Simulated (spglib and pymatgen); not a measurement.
RbGa$_{2}$Au$_{3}$ in Pnma

Space group Pnma (No. 62); a = 13.6355 Å, b = 5.6935 Å, c = 7.1948 Å, α = β = γ = 90.00°

| atom | site | symmetry | x | y | z |
|---|---|---|---|---|---|
| Rb | 4c | .m. | 0.0734 | 0.2500 | 0.1002 |
| Ga | 8d | 1 | 0.3452 | 0.0020 | 0.1048 |
| Au | 4c | .m. | 0.2849 | 0.2500 | 0.3904 |
| Au | 4c | .m. | 0.2106 | 0.7500 | 0.3008 |
| Au | 4c | .m. | 0.0067 | 0.7500 | 0.4209 |

### Question
Expand the sites to the full conventional cell.

### Answer
24 atoms, in fractional coordinates:

```tsv
atom	x	y	z
Rb	0.0734	0.2500	0.1002
Rb	0.4266	0.7500	0.6002
Rb	0.5734	0.2500	0.3998
Rb	0.9266	0.7500	0.8998
Ga	0.1548	0.5020	0.6048
Ga	0.1548	0.9980	0.6048
Ga	0.3452	0.0020	0.1048
Ga	0.3452	0.4980	0.1048
Ga	0.6548	0.5020	0.8952
Ga	0.6548	0.9980	0.8952
Ga	0.8452	0.0020	0.3952
Ga	0.8452	0.4980	0.3952
Au	0.2151	0.7500	0.8904
Au	0.2849	0.2500	0.3904
Au	0.7151	0.7500	0.6096
Au	0.7849	0.2500	0.1096
Au	0.2106	0.7500	0.3008
Au	0.2894	0.2500	0.8008
Au	0.7106	0.7500	0.1992
Au	0.7894	0.2500	0.6992
Au	0.0067	0.7500	0.4209
Au	0.4933	0.2500	0.9209
Au	0.5067	0.7500	0.0791
Au	0.9933	0.2500	0.5791
```

Structure: Materials Project mp-1191301, relaxed with DFT. (spglib and pymatgen; tolerance 0.01 Å.)
